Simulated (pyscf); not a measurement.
Optimised with ωB97X-D3(BJ)/def2-SVP in PySCF.

**Question.** Estimate the classical barrier height and the reaction energy of silanol (HO–SiH₃) + germane (GeH₄) -> H₃Si–GeH₃ + water (H₂O) at ωB97M-D3(BJ)/def2-TZVP. The step runs on the singlet surface, breaks O–Si, Ge–H and forms Ge–Si, H–O; take the separated reactants as zero.

**Answer.** ΔE‡ = 2.30 eV, ΔE = +0.77 eV. Zero-point energy shifts the barrier by +0.02 eV. It is a four-centre exchange, with an imaginary mode of 493i cm⁻¹. This is the saddle that the search found; another between the same sides may lie lower. Elements up to Kr have no core potential and no relativistic terms here.
